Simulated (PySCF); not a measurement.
FSi, SMILES F[Si] (connectivity only; charge and spin as stated), neutral, multiplicity 2.

The structure is a stationary point at B3LYP-D3(BJ)/def2-TZVPD.

Computed with PBE/def2-TZVPD run with PySCF.

```
Item                                                               Value
-----------------------------------------------  -----------------------
total energy                                          -389.12488 hartree
point group                                                          C∞v
α spin, highest occupied and lowest empty level       -3.96 and -3.70 eV
β spin, highest occupied and lowest empty level       -8.32 and -3.39 eV
dipole moment                                                     0.78 D
⟨S²⟩                                             0.755 (pure state 0.75)
```
